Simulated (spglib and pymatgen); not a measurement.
Total pair distribution g(r) of the ideal crystal, all pairs weighted alike, broadened by a Gaussian of σ = 0.08 Å:

```tsv
r (Å)	g(r)
2.0	0.00
2.1	0.03
2.2	0.71
2.3	4.20
2.4	5.26
2.5	1.39
2.6	0.08
2.7	0.00
2.8	0.00
2.9	0.00
3.0	0.00
3.1	0.00
3.2	0.00
3.3	0.00
3.4	0.00
3.5	0.00
3.6	0.03
3.7	0.75
3.8	4.67
3.9	6.35
4.0	2.10
4.1	0.21
4.2	0.01
4.3	0.05
4.4	0.92
4.5	3.29
4.6	2.47
4.7	0.39
4.8	0.01
4.9	0.00
5.0	0.00
5.1	0.00
5.2	0.01
5.3	0.19
5.4	1.50
5.5	2.99
5.6	1.57
5.7	0.22
5.8	0.29
5.9	1.54
6.0	1.81
```

To which candidate does the pair distribution belong?
(A) AlAs, P6₃mc (No. 186), a = b = 4.0024 Å, c = 6.5778 Å, α = β = 90.00°, γ = 120.00°
(B) SrP2, P2₁/c (No. 14), a = 6.1540 Å, b = 11.9439 Å, c = 7.4893 Å, α = γ = 90.00°, β = 126.74°
(C) K2P3, Fddd, origin choice 1 (No. 70), a = 8.3174 Å, b = 14.7743 Å, c = 18.7098 Å, α = β = γ = 90.00°
(D) AlP, P6₃mc (No. 186), a = b = 3.8635 Å, c = 6.3414 Å, α = β = 90.00°, γ = 120.00°

D, AlP, P6₃mc (No. 186), a = b = 3.8635 Å, c = 6.3414 Å, α = β = 90.00°, γ = 120.00°

Other candidates: AlAs, DFT-relaxed, Materials Project mp-8881; SrP2, DFT-relaxed, Materials Project mp-1105302; K2P3, DFT-relaxed, Materials Project mp-569857.

Coordinates from mp-8880 of the Materials Project (computed, not measured). Worked out with spglib and pymatgen to 0.01 Å.
